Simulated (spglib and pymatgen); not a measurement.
## Nd2MgIrO6: a form to analyse

The cell below is in an arbitrary setting: basis, origin, orientation and order of atoms are not standard.

```xyz
20
Lattice="-7.2077 -2.1072 2.6353 13.1148 5.0608 4.3437 0.8017 4.8793 6.1281" Properties=species:S:1:pos:R:3 pbc="T T T"
Ir     4.5081     2.5304     5.4998
Ir     8.5128     6.0237     7.2462
Mg     8.1119     3.5840     4.1822
Mg     4.9089     4.9701     8.5639
Nd     1.7071     2.0152     3.7598
Nd    -1.2526     3.8680     7.7380
Nd    -2.0444     1.0113     5.0460
Nd     2.2036     4.9714     6.3889
O     10.5014     6.5041     7.1030
O      0.5440     3.3111     5.9108
O      8.2852     7.5350     8.5837
O      0.0824     0.3593     2.2500
O      5.6594     6.1327    10.0879
O      3.3667     3.6755     4.2380
O      6.1696     3.5880     4.9461
O      3.0267     1.7479     1.7706
O      8.7403     4.5124     5.9087
O      6.5241     5.5433     7.3895
O      4.1584     3.8074     7.0399
O     10.8559     8.4594     9.5464
```

Task: What is the symmetry of this crystal? Give space group, standard cell and sites.

Result: Monoclinic, point group 2/m, Pearson symbol mP20; the primitive cell holds 20 atoms. Sites, in one of the equivalent choices of origin:

Space group P2₁/c (No. 14); a = 5.522 Å, b = 5.731 Å, c = 9.609 Å, α = γ = 90.00°, β = 124.96°

```csv
atom,site,symmetry,x,y,z
Nd,4e,1,0.7362,0.0579,0.2506
Mg,2a,-1,0.0000,0.0000,0.0000
Ir,2d,-1,0.5000,0.0000,0.5000
O,4e,1,0.2511,0.2985,0.0498
O,4e,1,0.1565,0.9709,0.2520
O,4e,1,0.3542,0.7950,0.0503
```

Structure: Materials Project mp-1106213, relaxed with DFT. (spglib and pymatgen; tolerance 0.01 Å.)
